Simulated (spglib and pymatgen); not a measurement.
An unreduced description of a crystal follows.

```yaml
crystal:
  lattice:
    - [3.20221, -0.33467, 0.59622]
    - [-0.56615, -7.23683, -1.02142]
    - [-2.48266, -1.95653, -5.74687]
  atoms:
    - { symbol: Mo, position: [0.96816, 0.89945, 0.12120] }
    - { symbol: S, position: [0.14223, 0.14169, 0.79527] }
    - { symbol: S, position: [0.45960, 0.65279, 0.61264] }
    - { symbol: S, position: [0.46375, 0.65731, 0.11679] }
    - { symbol: S, position: [0.13206, 0.14641, 0.28510] }
    - { symbol: Ta, position: [0.96176, 0.89937, 0.61480] }
```

Problem. Reduce this cell to its standard setting and name the space group.

Solution. Monoclinic, point group m, Pearson symbol mP6; the primitive cell holds 6 atoms. Sites, in one of the equivalent choices of origin:

Space group Pm (No. 6); a = 5.6830 Å, b = 3.2744 Å, c = 6.5698 Å, α = 90.00°, β = 106.91°, γ = 90.00°

```json
[
 {"atom": "Ta", "site": "1b", "symmetry": "m", "x": "0.6626", "y": "0.5000", "z": "0.4999"},
 {"atom": "Mo", "site": "1a", "symmetry": "m", "x": "0.1691", "y": "0.0000", "z": "0.5000"},
 {"atom": "S", "site": "1a", "symmetry": "m", "x": "0.4139", "y": "0.0000", "z": "0.2533"},
 {"atom": "S", "site": "1b", "symmetry": "m", "x": "0.9225", "y": "0.5000", "z": "0.2578"},
 {"atom": "S", "site": "1a", "symmetry": "m", "x": "0.5799", "y": "0.0000", "z": "0.7469"},
 {"atom": "S", "site": "1b", "symmetry": "m", "x": "0.0854", "y": "0.5000", "z": "0.7422"}
]
```

Coordinates from mp-1217910 of the Materials Project (computed, not measured). By spglib and pymatgen, symprec 0.01 Å.
